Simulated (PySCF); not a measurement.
Gas-phase reaction: 3 InHCl2 = 2 InCl3 + InH3

Computed with PySCF (xtb for GFN2) and rigid-rotor harmonic-oscillator thermochemistry at 1 bar. † marks an energy on the PBE0/def2-TZVP geometry and frequencies; other levels use their own. CCSD(T) freezes the core. All species are closed-shell singlets. In: scalar-relativistic def2 core potential, no spin-orbit coupling. InHCl2, InH3: computed as isolated molecules; such fragments, hydroxides, amides, oligomers or adducts are transient or little studied in the gas. CCSD(T) isn't extrapolated to the basis-set limit; its ΔH°(298 K) is 39.5 kJ in def2-SVP and 50.9 kJ in def2-TZVPP. The harmonic model lacks anharmonicity and excited electronic states, which grow with temperature; levels with a mode under 35 cm⁻¹ are left out. Soft modes under 120 cm⁻¹ make the harmonic entropy rough for InHCl2, InCl3.

```tsv
level	ΔE electronic, kJ	ΔH°(298 K), kJ	ΔS°(298 K), J/K	ΔG°(1000 K), kJ
CCSD(T)/def2-SVP†	41	40	-29	69
CCSD(T)/def2-TZVPP†	52	51	-29	80
GFN2-xTB	65	66	-25	92
HF/def2-TZVP†	54	52	-29	82
M06-2X/def2-TZVP†	61	60	-29	89
PBE/def2-SVP	57	56	-29	85
PBE0/def2-QZVP†	59	58	-29	87
PBE0/def2-SVP†	57	56	-29	85
LDA/def2-TZVP†	63	62	-29	92
ωB97M-V/def2-TZVP†	55	54	-29	84
```
ΔH° is lowest at CCSD(T)/def2-SVP† and highest at GFN2-xTB. No reference value is set beside these.
